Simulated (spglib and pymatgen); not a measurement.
Space group P-6 (No. 174); a = 8.9026 Å, b = 8.9026 Å, c = 3.5591 Å, α = 90.00°, β = 90.00°, γ = 120.00°

```csv
atom,site,symmetry,x,y,z
Tm,1a,-6..,0.0000,0.0000,0.0000
Tm,1d,-6..,0.3333,0.6667,0.5000
Co,3j,m..,0.1001,0.3932,0.0000
Co,3k,m..,0.2327,0.2815,0.5000
Co,3j,m..,0.3937,0.2142,0.0000
Co,3k,m..,0.5370,0.1031,0.5000
P,1e,-6..,0.6667,0.3333,0.0000
P,3k,m..,0.2618,0.0413,0.5000
P,3j,m..,0.0761,0.6290,0.0000
```

### Question
Generate every atomic position in the conventional cell.

### Answer
21 atoms, in fractional coordinates:

```csv
atom,x,y,z
Tm,0.0000,0.0000,0.0000
Tm,0.3333,0.6667,0.5000
Co,0.1001,0.3932,0.0000
Co,0.2931,0.8999,0.0000
Co,0.6068,0.7069,0.0000
Co,0.0488,0.7673,0.5000
Co,0.2327,0.2815,0.5000
Co,0.7185,0.9512,0.5000
Co,0.3937,0.2142,0.0000
Co,0.7858,0.1795,0.0000
Co,0.8205,0.6063,0.0000
Co,0.5370,0.1031,0.5000
Co,0.5661,0.4630,0.5000
Co,0.8969,0.4339,0.5000
P,0.6667,0.3333,0.0000
P,0.2618,0.0413,0.5000
P,0.7795,0.7382,0.5000
P,0.9587,0.2205,0.5000
P,0.0761,0.6290,0.0000
P,0.3710,0.4471,0.0000
P,0.5529,0.9239,0.0000
```

Structure: Materials Project mp-979046, relaxed with DFT. Worked out with spglib and pymatgen to 0.01 Å.
